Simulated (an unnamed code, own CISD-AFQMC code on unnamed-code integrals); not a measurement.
F2Si, SMILES `F[Si]F` (lower singlet) (charge 0, multiplicity 1). This singlet lies 3.20 eV below the relaxed triplet at the level composite: frozen-core CCSD(T) with HF/cc-pV5Z and the correlation energy extrapolated as X^-3 from cc-pVQZ and cc-pV5Z, plus CCSDT(Q) minus CCSD(T) in cc-pVDZ // PBE0-D3(BJ)/def2-TZVP (unnamed code).

Cartesian coordinates (Å):
```xyz
3

F     -1.2315    -0.3423     0.0000
Si    -0.0006     0.6823     0.0000
F      1.2321    -0.3401     0.0000
```
Charge 0, spin multiplicity 1.

Frozen-core energies in cc-pVDZ from the unnamed code at a geometry from PBE0-D3(BJ)/def2-TZVP; the HF reference has <S^2> = 0.00 and the T1 diagnostic is 0.016.

```json
[
 {"level": "HF", "energy (Ha)": "-487.89401"},
 {"level": "MP2", "energy (Ha)": "-488.34676"},
 {"level": "CCSD", "energy (Ha)": "-488.35944"}
]
```

### Question
Estimate the energies of CCSD(T), CCSDT, CCSDT(Q), phaseless AFQMC, CISD trial (own CISD-AFQMC code on the unnamed code integrals; ±0.31 mHa) and CCSDTQ, and give each level's difference from CCSDTQ.

### Answer

```
level                                                                             energy (Ha)  difference from CCSDTQ (mHa)
--------------------------------------------------------------------------------  -----------  ----------------------------
MP2                                                                                -488.34676                         22.96
CCSD                                                                               -488.35944                         10.28
CCSD(T)                                                                            -488.36817                          1.56
CCSDT                                                                              -488.36867                          1.06
CCSDT(Q)                                                                           -488.36983                         -0.11
phaseless AFQMC, CISD trial (own CISD-AFQMC code on the unnamed code integrals; ±0.31 mHa)   -488.36970                          0.02
CCSDTQ                                                                             -488.36972                          0.00
```
